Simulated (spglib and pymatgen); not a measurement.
Nb₄Zn₂C: one structure

The cell below is in an arbitrary setting: basis, origin, orientation and order of atoms are not standard.

```cif
data_C4Nb16Zn8
_chemical_formula_sum 'C4 Nb16 Zn8'
_space_group_name_H-M_alt 'P 1'
_space_group_IT_number 1
_cell_length_a 14.63599
_cell_length_b 14.63599
_cell_length_c 11.95023
_cell_angle_alpha 35.264
_cell_angle_beta 65.905
_cell_angle_gamma 33.557
loop_
_space_group_symop_operation_xyz
  'x, y, z'
loop_
_atom_site_label
_atom_site_type_symbol
_atom_site_fract_x
_atom_site_fract_y
_atom_site_fract_z
_atom_site_occupancy
C1 C 0.00902 0.09659 0.52794 1
C2 C 0.50902 0.09659 0.52794 1
C3 C 0.50902 0.59659 0.52794 1
C4 C 0.00902 0.59659 0.02794 1
Nb1 Nb 0.38868 0.46693 0.09277 1
Nb2 Nb 0.00902 0.34659 0.34277 1
Nb3 Nb 0.62936 0.22625 0.71311 1
Nb4 Nb 0.62936 0.60591 0.33345 1
Nb5 Nb 0.38868 0.96693 0.34277 1
Nb6 Nb 0.62936 0.72625 0.96311 1
Nb7 Nb 0.38868 0.58727 0.72243 1
Nb8 Nb 0.00902 0.09659 0.02794 1
Nb9 Nb 0.50902 0.59659 0.02794 1
Nb10 Nb 0.00902 0.84659 0.09277 1
Nb11 Nb 0.38868 0.08727 0.47243 1
Nb12 Nb 0.00902 0.59659 0.52794 1
Nb13 Nb 0.00902 0.34659 0.96311 1
Nb14 Nb 0.62936 0.10591 0.58345 1
Nb15 Nb 0.50902 0.09659 0.02794 1
Nb16 Nb 0.00902 0.84659 0.71311 1
Zn1 Zn 0.36626 0.31073 0.67087 1
Zn2 Zn 0.65178 0.88245 0.38501 1
Zn3 Zn 0.00902 0.16797 0.74225 1
Zn4 Zn 0.00902 0.66797 0.67087 1
Zn5 Zn 0.36626 0.81073 0.09949 1
Zn6 Zn 0.00902 0.02521 0.31363 1
Zn7 Zn 0.00902 0.52521 0.38501 1
Zn8 Zn 0.65178 0.38245 0.95639 1
```

Find the space group, the conventional cell and the occupied Wyckoff positions.

Cubic, point group m-3m, Pearson symbol cF112; the primitive cell holds 28 atoms. Sites, in one of the equivalent choices of origin:

Space group Fd-3m, origin choice 1 (No. 227); a = b = c = 11.950 Å, α = β = γ = 90.00°

```json
[
 {"atom": "Nb", "site": "48f", "symmetry": "2.mm", "x": "0.0000", "y": "0.0000", "z": "0.3102"},
 {"atom": "Nb", "site": "16c", "symmetry": ".-3m", "x": "0.1250", "y": "0.1250", "z": "0.1250"},
 {"atom": "Zn", "site": "32e", "symmetry": ".3m", "x": "0.3393", "y": "0.3393", "z": "0.3393"},
 {"atom": "C", "site": "16d", "symmetry": ".-3m", "x": "0.6250", "y": "0.6250", "z": "0.6250"}
]
```

Coordinates from mp-505525 of the Materials Project (computed, not measured). Worked out with spglib and pymatgen to 0.01 Å.
